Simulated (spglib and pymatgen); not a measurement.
KSrTbWO₆ in F-43m

```cif
data_K4O24Sr4Tb4W4
_chemical_formula_sum 'K4 Sr4 Tb4 W4 O24'
_space_group_name_H-M_alt 'F-43m'
_space_group_IT_number 216
_space_group_name_Hall 'F -4 2 3'
_cell_length_a 8.40589
_cell_length_b 8.40589
_cell_length_c 8.40589
_cell_angle_alpha 90.000
_cell_angle_beta 90.000
_cell_angle_gamma 90.000
loop_
_atom_site_label
_atom_site_type_symbol
_atom_site_symmetry_multiplicity
_atom_site_Wyckoff_symbol
_atom_site_fract_x
_atom_site_fract_y
_atom_site_fract_z
_atom_site_occupancy
K1 K 4 d 0.75000 0.75000 0.75000 1
Sr1 Sr 4 c 0.25000 0.25000 0.25000 1
Tb1 Tb 4 a 0.00000 0.00000 0.00000 1
W1 W 4 b 0.50000 0.50000 0.50000 1
O1 O 24 f 0.00000 0.00000 0.26772 1
```

Q: Decompose the zone-centre vibrations into irreducible representations and say which are IR or Raman active.

A: Point group -43m, 10 atoms in the primitive cell, 30 modes. Γ = A1 + E + 2T1 + 7T2. Acoustic: T2. IR active: 6T2. Raman active: A1 + E + 6T2. Silent: 2T1. (Labels as in phonopy's character tables, standard setting.)

Coordinates from mp-1516327 of the Materials Project (computed, not measured). Worked out with spglib and pymatgen to 0.01 Å.
